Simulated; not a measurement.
Planning a run of the program on SiO2 (Cristobalite). The input:

```yaml
crystal:
  lattice:
    - [4.982, 0.0, 0.0]
    - [0.0, 4.982, 0.0]
    - [0.0, 0.0, 6.963]
  atoms:
    - { symbol: Si, position: [0.29897, 0.29897, 0.0] }
    - { symbol: Si, position: [0.20103, 0.79897, 0.25] }
    - { symbol: Si, position: [0.70103, 0.70103, 0.5] }
    - { symbol: Si, position: [0.79897, 0.20103, 0.75] }
    - { symbol: O, position: [0.23989, 0.10347, 0.17813] }
    - { symbol: O, position: [0.39653, 0.73989, 0.42813] }
    - { symbol: O, position: [0.76011, 0.89653, 0.67813] }
    - { symbol: O, position: [0.60347, 0.26011, 0.92813] }
    - { symbol: O, position: [0.73989, 0.39653, 0.57187] }
    - { symbol: O, position: [0.89653, 0.76011, 0.32187] }
    - { symbol: O, position: [0.26011, 0.60347, 0.07187] }
    - { symbol: O, position: [0.10347, 0.23989, 0.82187] }
kpoints:
  mp_grid: { grid: [4, 4, 2] }
hamiltonian:
  xc: pbe
  pseudopotentials: { kind: paw, paw: { folder: soft_1 } }
scf:
  occupations: { method: fixed }
gw:
  n_empty_bands: 280
  ecut_chi: 150
  qp_bands: [v1, c1]
  qp_kpoints: []
  bse:
    transition_bands: [v18, c8]
    qp_source: scissors
    spin: singlet
    broadening: 0.15
    e_max: 12
    de: 0.1
    n_excitons: 12
    scissors: 0.0
```

The database entry behind the starting cell lists a temperature of 340 K, so it need not match the best structure at ambient conditions.

```sh
dft run input.yaml --threads 3 --pin off --max-ram 92160MiB --backend cuda --events-out ev --progress --plain --runs-dir out --devices 1 --max-vram 13GiB
```

Q: How long will it take on 1 × NVIDIA H100 80GB HBM3 (shared by 6 runs) with 3 threads of AMD EPYC 7R13 (Zen 3), shared host, and how much memory?

It took 15 s; on shared hardware allow 7.7 s to 31 s. Peak host memory was 1.8 GiB. The sizes that set the cost: 3387 plane waves a state, 12 irreducible k points, 312 bands summed, 697 plane waves in the screening, 4656 rows in the electron-hole matrix and 8 SCF cycles.

The kernel grows as the square of the matrix size, and full diagonalisation as its cube.

[Paths, hosts, dates, memory and timing lines, banners, echoed tables and standing remarks are left out of the program output.]

[Logs are printed without paths, hosts, clocks, repeated set-up lines and the standing remarks that a program may print on its own settings, such as how far it seeks lower states.]

[Runs of the session that timed out or met a known fault of the program may be left out.]

[Cells called generated may have been cut or substituted from an entry of the Crystallography Open Database or the Materials Project.]

[Hosts, paths, dates, database ids (printed as entryN), source tags and the programs' standing remarks are cut or masked in the printed files.]
